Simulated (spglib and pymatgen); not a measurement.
# CsYSeCl₂O₃: one structure

CsYSeCl$_{2}$O$_{3}$: monoclinic, a = 6.7168 Å, b = 7.0825 Å, c = 18.1781 Å, α = 90.00°, β = 103.20°, γ = 90.00°.

Task: Compute d for (111) and (-2 3 2) and their interplanar angle.

Result: d(111) = 4.452 Å, d(-2 3 2) = 1.925 Å, angle between normals 80.4°; both lie in the zone [-1 -4 5].

Task: Compute d for (312) and (0 2 -1) and their interplanar angle.

Result: d(312) = 1.936 Å, d(0 2 -1) = 3.472 Å, angle between normals 79.3°; both lie in the zone [-5 3 6].

Task: Give the spacings of the planes (2 -2 1) and (332) and the angle between them.

Result: d(2 -2 1) = 2.329 Å, d(332) = 1.532 Å, angle between normals 81.6°; both lie in the zone [-7 -1 12].

Coordinates from mp-555160 of the Materials Project (computed, not measured). By spglib and pymatgen, symprec 0.01 Å.
